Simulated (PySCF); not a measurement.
Gas-phase reaction: 4 GeHCl + 3 GeH₄ = GeCl₄ + 2 Ge₃H₈

Computed with PySCF and rigid-rotor harmonic-oscillator thermochemistry at 1 bar. † marks an energy on the PBE0/def2-TZVP geometry and frequencies; other levels use their own. 6-31G* has spherical d functions here. All species are closed-shell singlets. B3LYP is the form with VWN-RPA correlation. Ge: all electrons, no relativistic terms. GeHCl: computed as isolated molecules; such fragments, hydroxides, amides, oligomers or adducts are transient or little studied in the gas. The harmonic model lacks anharmonicity and excited electronic states, which grow with temperature; levels with a mode under 35 cm⁻¹ are left out. Internal rotation in Ge₃H₈ is treated as a harmonic vibration of one conformer, which makes the entropy rough.

| level | ΔE electronic, kJ | ΔH°(298 K), kJ | ΔS°(298 K), J/K | ΔG°(1800 K), kJ |
|---|---|---|---|---|
| B3LYP/def2-TZVP† | -445 | -415 | -587 | 542 |
| BLYP/def2-TZVP† | -374 | -345 | -587 | 613 |
| HF/6-31G* | -466 | -436 | -599 | 546 |
| HF/def2-TZVP† | -469 | -439 | -587 | 519 |
| PBE/def2-SVP | -541 | -512 | -580 | 433 |
| PBE/def2-TZVP† | -527 | -497 | -587 | 460 |
| PBE0/def2-QZVP† | -577 | -547 | -587 | 411 |
| r2SCAN/def2-TZVP† | -614 | -584 | -587 | 373 |
| LDA/def2-TZVP† | -687 | -657 | -587 | 300 |
| ωB97M-V/def2-TZVP† | -544 | -514 | -587 | 443 |
| ωB97X-V/def2-TZVP† | -600 | -570 | -587 | 388 |
ΔH° is lowest at LDA/def2-TZVP† and highest at BLYP/def2-TZVP†. No reference value is set beside these.
